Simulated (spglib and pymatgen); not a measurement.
Space group P-3m1 (No. 164); a = b = 2.881 Å, c = 12.870 Å, α = β = 90.00°, γ = 120.00°

```
atom  site  symmetry       x       y       z
----  ----  --------  ------  ------  ------
Al      2d       3m.  0.6667  0.3333  0.2567
V       2d       3m.  0.3333  0.6667  0.0876
Cr      2d       3m.  0.3333  0.6667  0.4175
C       1b      -3m.  0.0000  0.0000  0.5000
C       1a      -3m.  0.0000  0.0000  0.0000
```

Q: What layers does a cut along (100) meet, and what is the surface unit cell?

A: Surface mesh 2.881 Å × 12.870 Å, angle 90.0°, area 37.08 Å². The stacking repeats (up to a lateral shift) every 2.495 Å. Layers (atoms within 0.1 Å grouped), per mesh:

```tsv
layer	height (Å)	atoms	gap to next (Å)
1	0.00	C2	0.83
2	0.83	Al Cr V	0.83
3	1.66	V Al Cr	0.83
```

Coordinates from mp-1228847 of the Materials Project (computed, not measured). (spglib and pymatgen; tolerance 0.01 Å.)
